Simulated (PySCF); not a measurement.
B(AsH2)(H)(OMe) (CH₆AsBO), SMILES [AsH2]BOC.

Coordinates come from a B3LYP-D3(BJ)/def2-SVP optimisation. The structure was generated by enumeration, and PubChem lists no compound with its InChIKey, so it may never have been made. Other conformers were not sampled.

Two levels are set side by side: PBE/def2-TZVP (PySCF) and HF/def2-TZVP (PySCF). Same geometry, gas phase. Differences are taken from unrounded values.

| quantity | HF |
|---|---|
| orbital gap (eV) | 12.20 |
| highest occupied level (eV) | -9.45 |
| lowest empty level (eV) | 2.75 |
| dipole moment (D) | 2.50 |
| mean polarisability (bohr³) | 60.1 |

Problem. What does PBE give, and how far is it from HF? (Estimate from the structure and the level; the computed values follow.)

Solution. 
```
quantity                       PBE  PBE minus HF
---------------------------  -----  ------------
orbital gap (eV)              4.44         -7.76
highest occupied level (eV)  -5.92          3.53
lowest empty level (eV)      -1.48         -4.23
dipole moment (D)             2.27         -0.23
mean polarisability (bohr³)   67.0           6.9
```

Without exact exchange PBE keeps part of each electron's self-repulsion, which lifts occupied levels and narrows the gap. PBE's more diffuse valence density responds more strongly to a field. Differences between two approximate levels are no errors against the true value.

Rough cost on one machine, each run with all the roots and properties that it gave: HF against PBE about 1/3.
